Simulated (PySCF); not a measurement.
Gas-phase reaction: 2 B2O + 4 F + O2 = 4 BOF

Method: PySCF energies plus ideal-gas RRHO corrections (1 bar). The comparison is the NASA 1993 polynomial table, which mixes measured and estimated data. After a fit of one offset per element over all species, the range-separated, M06-2X, PBE0/def2-QZVP and CCSD(T)/def2-TZVPP enthalpies, where run, lie to one side of the table for B2O (+77 kJ/mol), BOF (+19 kJ/mol): a fault of the table's entry, another state or a shared error of the levels is possible; this was not checked at source. S°(298 K) at PBE0/def2-TZVP differs from the NASA 1993 table for B2O (+19 J/mol/K); whether the harmonic model or the table's entry is off was not settled. † marks an energy on the PBE0/def2-TZVP geometry and frequencies. Open shells (unrestricted): F (multiplicity 2, electronic degeneracy 6), O2 (multiplicity 3); the rest are closed-shell singlets. Spin-orbit splitting is ignored; it lowers the true energy and changes the entropy of F. B3LYP is the form with VWN-RPA correlation. The harmonic model lacks anharmonicity and excited electronic states, which grow with temperature; levels with a mode under 35 cm⁻¹ are left out. Strong static correlation: B2O. Soft modes under 120 cm⁻¹ make the harmonic entropy rough for B2O. The table's entry may be an old estimate for B2O, BOF (not checked at source).

ΔH° and ΔS° at 298 K: table -2918 kJ, -396 J/K; B3LYP/def2-TZVP† -2976 kJ, -442 J/K; M06-2X/def2-TZVP† -2995 kJ, -442 J/K; PBE/def2-TZVP† -3083 kJ, -442 J/K; PBE0/def2-QZVP† -2971 kJ, -442 J/K.

With the heat capacities included, give log10 K at 600, 1000, 1400, 1600, 2500 K for each.


```json
[
 {"T (K)": "600", "table": "233.1", "B3LYP/def2-TZVP†": "235.6", "M06-2X/def2-TZVP†": "237.3", "PBE/def2-TZVP†": "244.9", "PBE0/def2-QZVP†": "235.2"},
 {"T (K)": "1000", "table": "131.2", "B3LYP/def2-TZVP†": "131.6", "M06-2X/def2-TZVP†": "132.6", "PBE/def2-TZVP†": "137.1", "PBE0/def2-QZVP†": "131.3"},
 {"T (K)": "1400", "table": "87.6", "B3LYP/def2-TZVP†": "86.9", "M06-2X/def2-TZVP†": "87.6", "PBE/def2-TZVP†": "90.9", "PBE0/def2-QZVP†": "86.7"},
 {"T (K)": "1600", "table": "74.0", "B3LYP/def2-TZVP†": "72.9", "M06-2X/def2-TZVP†": "73.6", "PBE/def2-TZVP†": "76.4", "PBE0/def2-QZVP†": "72.8"},
 {"T (K)": "2500", "table": "39.6", "B3LYP/def2-TZVP†": "37.7", "M06-2X/def2-TZVP†": "38.1", "PBE/def2-TZVP†": "40.0", "PBE0/def2-QZVP†": "37.6"}
]
```
Ten kJ in ΔG° is worth 0.87 decades in K at 600 K and 0.21 at 2500 K. Holding ΔH° and ΔS° at their 298 K values would give 40.3 (table), 39.1 (B3LYP/def2-TZVP†), 39.5 (M06-2X/def2-TZVP†) at 2500 K.
